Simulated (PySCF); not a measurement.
SiH₂I₂, SMILES I[SiH2]I.

Geometry optimised at B3LYP-D3(BJ)/def2-SVP. The isomer is the one that the SMILES or the coordinates give; other isomers of the formula were not compared. The def2 effective core potentials stand for the cores of I; spin–orbit coupling is left out.

Two levels are set side by side: PBE/def2-TZVPD (PySCF) and M06-2X/def2-TZVPD (PySCF). Same geometry, gas phase. Differences are taken from unrounded values.

```json
[
 {"quantity": "orbital gap (eV)", "M06-2X": "7.85"},
 {"quantity": "highest occupied level (eV)", "M06-2X": "-8.86"},
 {"quantity": "lowest empty level (eV)", "M06-2X": "-1.00"},
 {"quantity": "dipole moment (D)", "M06-2X": "1.06"},
 {"quantity": "mean polarisability (bohr³)", "M06-2X": "97.8"}
]
```

Problem. What does PBE give, and how far is it from M06-2X? (The exact figures need the calculation; the answer reports its results.)

Solution. 
```tsv
quantity	PBE	PBE minus M06-2X
orbital gap (eV)	4.22	-3.64
highest occupied level (eV)	-6.66	2.20
lowest empty level (eV)	-2.44	-1.44
dipole moment (D)	0.74	-0.32
mean polarisability (bohr³)	104.4	6.6
```

PBE's occupied levels lie high since its potential decays too fast outside the molecule; exact exchange lowers them and widens the gap. Loosely held outer electrons make PBE densities more polarisable. Differences between two approximate levels are no errors against the true value.

Rough cost on one machine, each run with all the roots and properties that it gave: M06-2X against PBE about 2 times.
